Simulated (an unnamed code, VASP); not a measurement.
# WS2F2: VASP beside the unnamed code

Aim: how closely do two programs agree when they are given the same cell, functional and k mesh? Of the first pair: The structure shown is the start of the unnamed-code relaxation below; VASP solves that cell, so the two are compared at the walk's first step.

Method: plane waves, with VASP 6.6.1 beside it; PBE, in the unnamed code.

### Step 1. The starting structure

The cell holds 5 atoms: 1 W, 2 S and 2 F. Cell: a = 4.536 Å, b = 4.536 Å, c = 32.392 Å, α = 90.0°, β = 90.0°, γ = 90.2°. Vacuum lies along c. The height across the vacuum is the one that the program set for its solve, not the one typed.

### Step 2. The unnamed code: relaxation, PBE

The unnamed code runs on its default PAW (the set named soft_2) files.

The two programs are compared at the cell with which this relaxation starts, whose forces are those of its first step.

File input.yaml:

```yaml
crystal:
  lattice:
    - [4.53635436, 0.0, 0.0]
    - [-0.01904037, 4.5363144, 0.0]
    - [0.0, 0.0, 19.66518055]
  atoms:
    - { symbol: W, position: [0.0, 0.0, 0.5] }
    - { symbol: S, position: [0.45464409, 0.04155594, 0.5] }
    - { symbol: S, position: [0.95844406, 0.54535591, 0.5] }
    - { symbol: F, position: [0.93195364, 0.06804636, 0.39077631] }
    - { symbol: F, position: [0.93195364, 0.06804636, 0.60922369] }
  periodic: [true, true, false]
kpoints:
  mp_grid: { grid: [6, 6, 1] }
scf:
  occupations: { method: fermi_dirac, width: 0.05 }
hamiltonian:
  xc: pbe
  pseudopotentials: { kind: paw }
output:
  forces: true
  stress: true
relax:
  f_tol: 0.02
  max_steps: 50
  cell: {}
```

Command:

```
$ dft run input.yaml --threads 4 --pin off --max-ram 8192MiB --backend cpu --events-out ev --progress --plain --runs-dir out
```

Numbers of over 12 decimals in the logs are rounded to 6 here.

The log of the run:

```text
Warning: crystal.periodic: the lattice vector that does not repeat stood 0.000° off the slab's normal, 19.665 Å along it as the deck builds it. The run solves the slab on a vector along the normal, 32.392 Å long, with every atom where it was (on the deck's vector they left 15.37 Å outside them, and the widest stretch free of ions among them is 2.15 Å). A fractional position that the run reports is one of the run's ce [...]
crystal.periodic: the lattice vector that does not repeat stood 0.000° off the slab's normal, 19.665 Å along it as the deck builds it. The run solves the slab on a vector along the normal, 32.392 Å long, with every atom where it was (on the deck's vector they left 15.37 Å outside them, and the widest stretch free of ions among them is 2.15 Å). A fractional position that the run reports is one of the run's cell, which [...]
Engine: dft, x86_64-unknown-linux-gnu
Pseudopotentials: kind: paw
Pseudopotential: W, paw, valence charge 14, recommended cutoff 420 eV (normal), W.paw
Pseudopotential: S, paw, valence charge 6, recommended cutoff 420 eV (normal), S.paw
Pseudopotential: F, paw, valence charge 7, recommended cutoff 420 eV (normal), F.paw
Functional definition: PBE
  parameter kappa = 0.804
  parameter beta = 0.066725
  exchange = pbe_x(kappa = kappa, mu = beta*pi^2/3)
  correlation = pbe_c(beta = beta)
Crystal: 5 atoms, lattice volume = 666.565 Å³
Basis set: ecut = 420 eV, 13049 PW (Γ), exchange–correlation on 64×64×450 points (8 copies of the dense FFT grid, shifted against one another)
Bands: 25, of which v1, the nominal top of the filled ones, is band 20 counted from 1 (19 counted from 0)
Symmetry: 4 space group operations
Space group: Amm2 (ITA 38), of the structure as read, at distance tolerance 8.7e-5 Å
k-points: 13 of 36 (time reversal used)
Non-local potential: W, projectors of the file, l = 0: 3, l = 1: 2, l = 2: 2, l = 3: 1
Non-local potential: S, projectors of the file, l = 0: 2, l = 1: 2, l = 2: 2
Non-local potential: F, projectors of the file, l = 0: 2, l = 1: 2, l = 2: 1
PAW form: soft (Blöchl's): semilocal exchange-correlation on the pseudo side does not see the compensation charge
PAW one-centre angular grid: W, 590 points (default); XC on 64 Gauss nodes
PAW one-centre angular grid: S, 110 points (default); XC on 64 Gauss nodes
PAW one-centre angular grid: F, 110 points (default); XC on 64 Gauss nodes
Initial density: superposition of atomic densities (neutral atoms: chi_scale 0, normalization atom), corrected by the library's trained network
[...]
iter 1 solved again at ethr=2.65e-5 eV; its pass at ethr=3.10e-3 eV (dr2=1.06e-2 eV) is discarded
SCF iter   1: F=—  HF=-13806.950216 eV  |F-HF|=—  |Δ(HF+E_count)|=         —  Δρ=8.21e-4  dr2=1.05e-2  ethr=2.65e-5  ⟨swp⟩=2.0  Hψ=2006  notcnv=0
preconditioner: auto → Resta (q_TF=auto, 1.562 Å⁻¹)  ε∞=1.6  [insulator: Δε(μ)=2.207 eV  Ē_g=7.848 eV  σ=0.050 eV  W_gap=1.00  n_scr=74 (ndim 8)  ℏωp=5.8 eV  f_vac=0.856  D(μ)=0.00/eV (n_scr^D=0)  ε∞_Penn≈1.6  vacuum switching on, ρ_ref=4.5e-3 e/Å³]
SCF iter   2: F=—  HF=-13806.951195 eV  |F-HF|=—  |Δ(HF+E_count)|=   9.79e-4  Δρ=8.42e-4  dr2=1.73e-2  ethr=2.62e-5  ⟨swp⟩=2.0  Hψ=572  notcnv=0
SCF iter   3: F=—  HF=-13806.948553 eV  |F-HF|=—  |Δ(HF+E_count)|=   2.64e-3  Δρ=2.73e-4  dr2=3.32e-4  ethr=2.62e-5  ⟨swp⟩=2.0  Hψ=417  notcnv=0
SCF iter   4: F=—  HF=-13806.948599 eV  |F-HF|=—  |Δ(HF+E_count)|=   4.63e-5  Δρ=1.10e-4  dr2=1.17e-4  ethr=8.31e-7  ⟨swp⟩=3.4  Hψ=703  notcnv=0
SCF iter   5: F=—  HF=-13806.948586 eV  |F-HF|=—  |Δ(HF+E_count)|=   1.32e-5  Δρ=3.37e-5  dr2=6.98e-6  ethr=2.92e-7  ⟨swp⟩=2.1  Hψ=430  notcnv=0
SCF iter   6: F=—  HF=-13806.948344 eV  |F-HF|=—  |Δ(HF+E_count)|=   2.42e-4  Δρ=7.19e-6  dr2=5.27e-7  ethr=1.75e-8  ⟨swp⟩=2.4  Hψ=551  notcnv=0
SCF iter   7: F=—  HF=-13806.948344 eV  |F-HF|=—  |Δ(HF+E_count)|=   1.72e-7  Δρ=2.00e-6  dr2=2.50e-8  ethr=1.32e-9  ⟨swp⟩=2.1  Hψ=502  notcnv=0
SCF iter   8: F=-13806.948344 eV  HF=-13806.948344 eV  |F-HF|=1.92e-9  |Δ(HF+E_count)|=   3.93e-8  Δρ=4.58e-7  dr2=1.11e-9  ethr=1.91e-11  ⟨swp⟩=6.6  Hψ=1465  notcnv=0
SCF 30 converged in 8 iterations: F = -13806.948344 eV  dr2 = 1.11e-9
relax step  30: F+E_penalty+E_count = -13806.94834425 eV  Δ(F+E_penalty+E_count) = +2.190e-3 eV  max|allowed force component| = 1.331e-2 eV/Å  Δτ_max = 0.0159 Å  P = +0.033 N/m  Ω = 1136.968 Å³  energy of the carried Pulay correction = -4.476e-3 eV  fix = [c, alpha, beta]  reactions: c +0.000 N/m  (8 SCF iters, dr2 threshold 7.65e-9 eV, accepted)
[...]
relax step  31: F+E_penalty+E_count = -13806.94513611 eV  Δ(F+E_penalty+E_count) = +3.208e-3 eV  max|allowed force component| = 9.058e-3 eV/Å  Δτ_max = 0.0112 Å  P = +0.007 N/m  Ω = 1155.393 Å³  energy of the carried Pulay correction = -8.127e-3 eV  fix = [c, alpha, beta]  reactions: c +0.000 N/m  (9 SCF iters, accepted)
[...]
relax step  32: F+E_penalty+E_count = -13806.95422664 eV  Δ(F+E_penalty+E_count) = -9.091e-3 eV  max|allowed force component| = 8.967e-3 eV/Å  Δτ_max = 0.0000 Å  P = +0.031 N/m  Ω = 1155.393 Å³  fix = [c, alpha, beta]  reactions: c +0.000 N/m  stress off target by 3.90e-2 N/m on what of the cell is left free  SCF on the basis re-selected at this cell (its energy is not comparable with the rows above)  (9 SCF iters)
basis re-selected at this cell: Δ(F+E_penalty+E_count) = -9.091e-3 eV, ΔP = +0.023 N/m vs the last step (what re-selecting the basis moved, of the pressure what is left beyond the Pulay correction that the steps carried, after the strain that the cell walked since its last selection, with what the two solves' SCF thresholds leave and, on support functions, any second-order correction that the steps lacked; it is no measure of the basis error at this ecutwfc). The dense FFT grid was sized anew with the basis: this SCF ran on 45×45×225 points, the steps before it on 40×40×225, so part of this shift can come from that change (see relax.cell in the input reference). [rest of the remark cut]
SCF converged after 9 iterations
Free energy (F): -13806.954227 eV
Harris-Foulkes:  -13806.954227 eV  (|F-HF|=6.91e-11)
Internal energy: -13806.954227 eV  (E = F + TS)
E sigma→0 (E₀):  -13806.954227 eV
Fermi energy:    -5.566135 eV
--- Per-component energies (eV) ---
  E_band       = -873.649096
  E_kinetic    = 1065.593626
  E_local      = -32733.214880  (includes V_loc(G=0)·N_el)
  E_nonlocal   = 204.566907
  E_hartree    = 15732.169309
  E_xc         = -614.461293
  E_vxc        = -609.308816  (∫ρ·V_xc dr)
  E_paw        = -10163.164067  (= ΣΔE_a)
  E_vpaw       = -265.628899  (= ΣTr[D̂ρ^β])
  E_aug_tail   = 0.004076  (compensation charges beyond the density's cutoff)
  E_ewald      = 12701.552095
  E_smearing   = -0.000000  (= −TS)
  E_closure    = 0.000000  (closes the sum)
  Σ components = -13806.954227   (vs F -13806.954227, Δ=0.00e0)
--- Forces (eV/Å), atoms counted from 1 ---
  atom   1  W     -0.00357205     0.00355709     0.00000000
  atom   2  S      0.00894561     0.00509640     0.00000000
  atom   3  S     -0.00505881    -0.00896692     0.00000000
  atom   4  F     -0.00015720     0.00015654    -0.00550018
  atom   5  F     -0.00015720     0.00015654     0.00550018
  max |Σ_I F_I| component: 3.51e-7 eV/Å
--- 2D stress c σ (N/m, compression-positive) ---
        0.030940      -0.008133      -0.000000
       -0.008133       0.030872       0.000000
       -0.000000       0.000000       0.000000
  P = ½ c Tr σ = 0.0309 N/m
--- Relaxed structure (27 steps of the walk, 25 accepted, 5 SCFs on fresh bases) ---
  F+E_penalty+E_count = -13806.95422664 eV   max|allowed force component| = 8.967e-3 eV/Å   (the final SCF, on the basis selected at the relaxed cell)
  cell:  # Å, volume = 1155.3934 Å³
    - [5.982773, -0.327542, 0]
    - [-0.352650, 5.981345, 0]
    - [0, 0, 32.391614]
  atoms:
    - { symbol: W, position: [0.042977, -0.042977, 0.303554] }
    - { symbol: S, position: [0.398384, 0.032530, 0.303554] }
    - { symbol: S, position: [0.967470, 0.601616, 0.303554] }
    - { symbol: F, position: [0.934082, 0.065918, 0.254955] }
    - { symbol: F, position: [0.934082, 0.065918, 0.352152] }
```

Run time: 1.7 min. Hardware: 4 threads of Intel Xeon 6975P-C (Granite Rapids), shared host; peak memory 1.4 GiB.

In the SCF lines HF is the Harris–Foulkes energy and dr2 the Hartree energy of the density residual, in eV; the loop may stop once dr2 is under the threshold and the program's other checks hold. Hψ counts applications of the Hamiltonian.

### Step 3. VASP: single point, PBE, start cell, pair 1

The same cell, functional, mesh and smearing now go to VASP, with its own data sets.

Lines of VASP's logs that name or quote its potential files are left out.

File INCAR:

```
SYSTEM = WS2F2
PREC = Accurate
ENCUT = 520
EDIFF = 1E-06
NELM = 120
ISMEAR = -1
SIGMA = 0.05
LREAL = .FALSE.
ALGO = Normal
GGA = PE
NBANDS = 22
LASPH = .TRUE.
LORBIT = 11
LWAVE = .FALSE.
LCHARG = .FALSE.
ISIF = 2
LDIPOL = .TRUE.
IDIPOL = 3
DIPOL = 0.5 0.5 0.304
LVHAR = .TRUE.
GGA_COMPAT = .FALSE.
EFERMI = MIDGAP
NELMDL = -8
KPAR = 2
```

File POSCAR:

```
WS2F2
1.0
    4.5363540000      0.0000000000      0.0000000000
   -0.0190400000      4.5363140000      0.0000000000
    0.0000000000      0.0000000000     32.3916140000
W S F
1 2 2
Direct
    0.0000000000      0.0000000000      0.3035535679
    0.4546440216      0.0415559858      0.3035535679
    0.9584440672      0.5453559873      0.3035535679
    0.9319536359      0.0680464359      0.2372431025
    0.9319536359      0.0680464359      0.3698640642
```

File KPOINTS:

```
Automatic mesh
0
Gamma
6 6 1
0 0 0
```

Potentials, in the order of the species: W, S and F (PBE family, release 64).

Command:

```
$ mpirun -np 2 vasp_std
```

The log of the run:

```text
[banner, memory and clock lines left out]
running    2 mpi-ranks, on    1 nodes
 distrk:  each k-point on    1 cores,    2 groups
 distr:  one band on    1 cores,    1 groups

 POSCAR found type information on POSCAR W S F
 POSCAR found :  3 types and       5 ions
 LDA part: xc-table for (Slater+PW92), standard interpolation
 POSCAR, INCAR and KPOINTS ok, starting setup
 FFT: planning ... GRIDC
 FFT: planning ... GRID_SOFT
 FFT: planning ... GRID
 WAVECAR not read
 entering main loop
       N       E                     dE             d eps       ncg     rms          rms(c)
DAV:   1     0.293825152633E+03    0.29383E+03   -0.99643E+03   668   0.980E+02
DAV:   2     0.311887454976E+02   -0.26264E+03   -0.25131E+03   922   0.203E+02
DAV:   3    -0.329529346307E+02   -0.64142E+02   -0.63233E+02   716   0.121E+02
DAV:   4    -0.350567543780E+02   -0.21038E+01   -0.20814E+01   680   0.262E+01
DAV:   5    -0.350993548556E+02   -0.42600E-01   -0.42481E-01   776   0.356E+00
DAV:   6    -0.351002719502E+02   -0.91709E-03   -0.91687E-03   694   0.529E-01
DAV:   7    -0.351003093713E+02   -0.37421E-04   -0.37419E-04   798   0.965E-02
DAV:   8    -0.351003104863E+02   -0.11149E-05   -0.11143E-05   648   0.155E-02    0.307E+01
DAV:   9    -0.300065349271E+02    0.50938E+01   -0.18895E+01   762   0.344E+01    0.110E+01
DAV:  10    -0.295918957927E+02    0.41464E+00   -0.52763E+00   738   0.196E+01    0.109E+01
DAV:  11    -0.290922535820E+02    0.49964E+00   -0.97229E-01   702   0.961E+00    0.195E+00
DAV:  12    -0.290591558537E+02    0.33098E-01   -0.12411E-01   706   0.297E+00    0.924E-01
DAV:  13    -0.290599063704E+02   -0.75052E-03   -0.95905E-03   710   0.621E-01    0.705E-01
DAV:  14    -0.290615916490E+02   -0.16853E-02   -0.49681E-03   668   0.467E-01    0.739E-01
[...]
DAV:  22    -0.290628777567E+02   -0.88564E-04   -0.10797E-05   638   0.296E-02    0.202E-02
DAV:  23    -0.290629398778E+02   -0.62121E-04   -0.28178E-06   666   0.125E-02    0.112E-02
DAV:  24    -0.290629758452E+02   -0.35967E-04   -0.91402E-07   418   0.536E-03    0.517E-03
DAV:  25    -0.290630061484E+02   -0.30303E-04   -0.89319E-07   438   0.493E-03    0.672E-03
DAV:  26    -0.290630132649E+02   -0.71165E-05   -0.24685E-07   460   0.342E-03    0.493E-03
DAV:  27    -0.290630181119E+02   -0.48470E-05   -0.14642E-07   472   0.193E-03    0.165E-03
DAV:  28    -0.290630198866E+02   -0.17747E-05   -0.63801E-08   490   0.155E-03    0.130E-03
DAV:  29    -0.290630208273E+02   -0.94068E-06   -0.20412E-08   478   0.819E-04
   1 F= -.29063021E+02 E0= -.29059521E+02  d E =-.700051E-02
```

(Part 1 of 2 ends here.)

[Lines on the potential files, build, host, timing and source positions are cut from VASP's logs without a mark.]

[Logs are printed without paths, hosts, clocks, repeated set-up lines and the standing remarks that a program may print on its own settings, such as how far it seeks lower states.]

[Hosts, paths, dates, database ids (printed as entryN), source tags and the programs' standing remarks are cut or masked in the printed files.]

[VASP runs that did not converge can be left out without a line of their own.]
